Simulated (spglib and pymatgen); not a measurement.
## CoF4 in I4/mcm

Space group I4/mcm (No. 140); a = 5.396 Å, b = 5.396 Å, c = 9.736 Å, α = 90.00°, β = 90.00°, γ = 90.00°

| atom | site | symmetry | x | y | z |
|---|---|---|---|---|---|
| Co | 4d | m.mm | 0.0000 | 0.5000 | 0.0000 |
| F | 16l | ..m | 0.1604 | 0.3396 | 0.1226 |

Task: List all atoms of the conventional cell.

Result: 20 atoms, in fractional coordinates:

```tsv
atom	x	y	z
Co	0.0000	0.5000	0.0000
Co	0.0000	0.5000	0.5000
Co	0.5000	0.0000	0.0000
Co	0.5000	0.0000	0.5000
F	0.1604	0.3396	0.1226
F	0.1604	0.3396	0.8774
F	0.1604	0.6604	0.3774
F	0.1604	0.6604	0.6226
F	0.3396	0.1604	0.3774
F	0.3396	0.1604	0.6226
F	0.3396	0.8396	0.1226
F	0.3396	0.8396	0.8774
F	0.6604	0.1604	0.1226
F	0.6604	0.1604	0.8774
F	0.6604	0.8396	0.3774
F	0.6604	0.8396	0.6226
F	0.8396	0.3396	0.3774
F	0.8396	0.3396	0.6226
F	0.8396	0.6604	0.1226
F	0.8396	0.6604	0.8774
```

The structure is the DFT-relaxed one (GGA, GGA+U or r2SCAN) of Materials Project entry mp-1397055. (spglib and pymatgen; tolerance 0.01 Å.)
